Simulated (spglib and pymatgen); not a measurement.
LuSc(BO3)2: trigonal, a = 4.8563 Å, b = 4.8563 Å, c = 15.8214 Å, α = 90.00°, β = 90.00°, γ = 120.00°.

Give the spacings of the planes (-1 2 2) and (-1 2 -1) and the angle between them.

d(-1 2 2) = 2.321 Å, d(-1 2 -1) = 2.400 Å, angle between normals 25.8°; both lie in the zone [-2 -1 0].

Compute d for (1 3 -2) and (131) and their interplanar angle.

d(1 3 -2) = 1.154 Å, d(131) = 1.163 Å, angle between normals 12.6°; both lie in the zone [3 -1 0].

Compute d for (1 -2 3) and (3 -2 -1) and their interplanar angle.

d(1 -2 3) = 2.206 Å, d(3 -2 -1) = 1.582 Å, angle between normals 56.6°; both lie in the zone [452].

Structure: Materials Project mp-1222283, relaxed with DFT. (spglib and pymatgen; tolerance 0.01 Å.)
